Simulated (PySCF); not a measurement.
Bonds broken one at a time in the series C F-Cl. All species are isolated molecules in the gas phase. Strings in code marks are SMILES.

All values below come from ωB97X-D3(BJ)/def2-TZVP // PBE0-D3(BJ)/def2-TZVP (PySCF). 

```
species                           dipole moment (D)
--------------------------------  -----------------
whole molecule (`C(F)(F)(F)F`)                 0.00
radical fragment (`F[C](F)F`)                  0.23
whole molecule (`FC(F)(F)Cl`)                  0.37
radical fragment (`Cl[C](F)F`)                    …
whole molecule (`FC(F)(Cl)Cl`)                 0.42
radical fragment (`Cl[C](Cl)F`)                   …
radical fragment (`Cl[C](Cl)Cl`)               0.14
whole molecule (`ClC(Cl)(Cl)Cl`)               0.00
```

Question: Some entries are withheld; supply them.

Answer: 
- radical fragment (`Cl[C](F)F`), dipole moment (D): 0.36
- radical fragment (`Cl[C](Cl)F`), dipole moment (D): 0.41
